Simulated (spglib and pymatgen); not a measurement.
```cif
data_Cr2Er2O12Te2
_chemical_formula_sum 'Er2 Cr2 Te2 O12'
_space_group_name_H-M_alt 'P-31c'
_space_group_IT_number 163
_space_group_name_Hall '-P 3 2c'
_cell_length_a 5.18958
_cell_length_b 5.18958
_cell_length_c 9.69649
_cell_angle_alpha 90.000
_cell_angle_beta 90.000
_cell_angle_gamma 120.000
loop_
_atom_site_label
_atom_site_type_symbol
_atom_site_symmetry_multiplicity
_atom_site_Wyckoff_symbol
_atom_site_fract_x
_atom_site_fract_y
_atom_site_fract_z
_atom_site_occupancy
Er1 Er 2 b 0.00000 0.00000 0.00000 1
Cr1 Cr 2 c 0.33333 0.66667 0.25000 1
Te1 Te 2 d 0.66667 0.33333 0.25000 1
O1 O 12 i 0.36303 0.01046 0.36150 1
```

Treat the ions as point charges Er +3, Cr +3, Te +6, O -2: what are the Madelung potentials and the lattice sum per formula unit?

Ewald energy -427.04 eV per ErCrTeO6 (-41203 kJ/mol). Potentials: Er (2b) -32.45 V, Cr (2c) -33.95 V, Te (2d) -58.47 V, O (12i) 25.34 V (zero of potential: the cell average). This is the point-charge term alone, without repulsion, polarisation or covalency.

Coordinates from mp-1105511 of the Materials Project (computed, not measured). Analysis: spglib and pymatgen, 0.01 Å.
